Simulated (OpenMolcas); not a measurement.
System: Mn2+ replacing Zn in ZnO (P63mc; local symmetry 3m; 4 O at a mean 2.01 Å, set by rule; embedded first-shell cluster with model potentials and fitted point charges, unrelaxed, no charge compensation).

Lowest spin-free states from SA-CASSCF(5,5) on the 3d orbitals, ANO-RCC-VDZP, scalar-relativistic DKH2, RICD integrals (OpenMolcas 26.06):

```json
[
 {"state": "⁶A₁", "orbital degeneracy": "1", "energy (cm⁻¹)": "0.0"},
 {"state": "⁴E(1)", "orbital degeneracy": "2", "energy (cm⁻¹)": "27870"},
 {"state": "⁴A₂(1)", "orbital degeneracy": "1", "energy (cm⁻¹)": "28030"},
 {"state": "quartet (⁴T₂ parentage)", "orbital degeneracy": "3", "energy (cm⁻¹)": "28990"},
 {"state": "⁴A₁(1)", "orbital degeneracy": "1", "energy (cm⁻¹)": "29630"},
 {"state": "⁴E(2)", "orbital degeneracy": "2", "energy (cm⁻¹)": "29930"}
]
```

Q: What ligand-field and repulsion parameters go with these states?

A: 
- B (Racah): 1031 cm⁻¹
- C (Racah): 3937 cm⁻¹
- mean splitting between the two sets of d orbitals: 3710 cm⁻¹
- One-electron ligand-field levels: 0, 0, 3620, 3620, 3880 cm⁻¹

The parameters are least-squares fits to the active-space integrals of the highest spin's orbitals (rms remainder 283 cm⁻¹), not to the state energies.

No ligand orbital and no second metal shell is active in the minimal space. All energies are vertical, at one fixed geometry that need not be a minimum. CASSCF on this space leaves out dynamic correlation.
